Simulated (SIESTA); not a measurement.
Input and output of a self-consistent single point for RuSi (P2_13, 8 atoms in the cell) (SIESTA).

Method of the run: GGA PBE, numerical atomic orbitals DZP, PseudoDojo PBE standard norm-conserving potentials (rewritten from UPF to PSML) (SIESTA 5.4.2).

The change in words: lattice scaled by 0.98. Reference geometry:
```
CELL_PARAMETERS angstrom
      4.59613     0.00000     0.00000
      0.00000     4.59613     0.00000
      0.00000     0.00000     4.59613
ATOMIC_POSITIONS crystal
  Si 0.16200 0.33800 0.66200
  Si 0.66200 0.16200 0.33800
  Si 0.83800 0.83800 0.83800
  Si 0.33800 0.66200 0.16200
  Ru 0.87200 0.62800 0.37200
  Ru 0.37200 0.87200 0.62800
  Ru 0.12800 0.12800 0.12800
  Ru 0.62800 0.37200 0.87200
```

Reference input (self-consistent single point, DFT, GGA PBE, numerical atomic orbitals DZP, PseudoDojo PBE standard norm-conserving potentials (rewritten from UPF to PSML)): XC.functional = GGA; XC.authors = PBE; potentials = PseudoDojo PBE standard; PAO.BasisSize = DZP; PAO.EnergyShift = 0.01 Ry; MeshCutoff = 400 Ry; kgrid.MonkhorstPack = 7 7 7; OccupationFunction = FD; ElectronicTemperature = 580.23 K; MaxSCFIterations = 150; SCF.Mixer.Method = Pulay; SCF.Mixer.Weight = 0.25. This run's input differs from it in these lines:

```diff
@@ -12,5 +12,5 @@
 %block LatticeVectors
-     4.596130000    0.000000000    0.000000000
-     0.000000000    4.596130000    0.000000000
-     0.000000000    0.000000000    4.596130000
+     4.504207000    0.000000000    0.000000000
+     0.000000000    4.504207000    0.000000000
+     0.000000000    0.000000000    4.504207000
 %endblock LatticeVectors
@@ -18,10 +18,10 @@
 %block AtomicCoordinatesAndAtomicSpecies
-     0.744573060    1.553491940    3.042638060  1
-     3.042638060    0.744573060    1.553491940  1
-     3.851556940    3.851556940    3.851556940  1
-     1.553491940    3.042638060    0.744573060  1
-     4.007825360    2.886369640    1.709760360  2
-     1.709760360    4.007825360    2.886369640  2
-     0.588304640    0.588304640    0.588304640  2
-     2.886369640    1.709760360    4.007825360  2
+     0.729681534    1.522421966    2.981785034  1
+     2.981785034    0.729681534    1.522421966  1
+     3.774525466    3.774525466    3.774525466  1
+     1.522421966    2.981785034    0.729681534  1
+     3.927668504    2.828641996    1.675565004  2
+     1.675565004    3.927668504    2.828641996  2
+     0.576538496    0.576538496    0.576538496  2
+     2.828641996    1.675565004    3.927668504  2
 %endblock AtomicCoordinatesAndAtomicSpecies
```

Output (repeated stretches shortened):

```
        iscf     Eharris(eV)        E_KS(eV)     FreeEng(eV)     dDmax    Ef(eV) dHmax(eV)
   scf:    1   -11301.477219   -11434.434671   -11434.434726  0.927479 -1.822858 13.992052
   scf:    2   -11471.429816   -11461.178447   -11461.181453  0.256843 -3.645874  1.694004
   scf:    3   -11461.679577   -11461.506813   -11461.512487  0.047662 -3.859185  0.348731
   scf:    4   -11461.652318   -11461.591856   -11461.599294  0.056080 -3.935509  0.095512
   scf:    5   -11461.586444   -11461.590756   -11461.598720  0.012980 -3.979589  0.123354
   scf:    6   -11461.593841   -11461.593173   -11461.600719  0.004230 -3.958666  0.016048
   scf:    7   -11461.593025   -11461.593119   -11461.600752  0.000522 -3.962788  0.003671
   scf:    8   -11461.593153   -11461.593138   -11461.600755  0.000131 -3.962161  0.001681
   scf:    9   -11461.593127   -11461.593133   -11461.600755  0.000045 -3.962513  0.000230
   scf:   10   -11461.593133   -11461.593133   -11461.600755  0.000003 -3.962487  0.000070
SCF Convergence by DM+H criterion
max |DM_out - DM_in|         :     0.0000034500
max |H_out - H_in|      (eV) :     0.0000704936
SCF cycle converged after 10 iterations

Using DM_out to compute the final energy and forces

siesta: E_KS(eV) =           -11461.5931

siesta: E_KS - E_eggbox =    -11461.5931

siesta: Atomic forces (eV/Ang):
     1   -0.304139    0.304139   -0.304139
     2   -0.304139   -0.304139    0.304139
     3    0.304139    0.304140    0.304140
     4    0.304139   -0.304140   -0.304139
     5   -0.931320    0.931320   -0.931321
     6   -0.931321   -0.931320    0.931321
     7    0.931320    0.931321    0.931320
     8    0.931321   -0.931321   -0.931320
   Tot    0.000000   -0.000000   -0.000000
   Max    0.931321
   Res    0.692769    sqrt( Sum f_i^2 / 3N )
   Max    0.931321    constrained

   [... lines left out ...]
siesta: FreeEng =    -11461.600755
   [... lines left out ...]
siesta:    -0.330171   -0.000000    0.000000
siesta:    -0.000000   -0.330171    0.000000
siesta:     0.000000    0.000000   -0.330171

siesta: Cell volume =         91.380814 Ang**3

siesta: Pressure (static):
siesta:                Solid            Molecule  Units
siesta:           0.00359602          0.00378253  Ry/Bohr**3
siesta:           0.33017093          0.34729579  eV/Ang**3
siesta:         528.99215174        556.42920497  kBar
```

The run converged in 10 iterations. Against the reference run the free energy goes up by 177 meV/atom, the pressure goes from 27.83 to 52.90 GPa, the largest force goes from 1.017 to 1.613 eV/Å and the gap on the mesh goes from 0.266 to 0.280 eV.

The starting cell has typed, rounded lattice constants, without a prior relaxation at this level. Its lattice was rescaled by a random factor within 2.5 % of one. For this run, on top of that: lattice scaled by 0.98. Spin polarisation is off. Values carry the incompleteness of an atom-centred basis. With a pressure of about 53 GPa the cell is away from its equilibrium volume at this level. Forces in this geometry exceed 1 eV/Å.

Cost on one core of a shared machine: roughly 3 min.
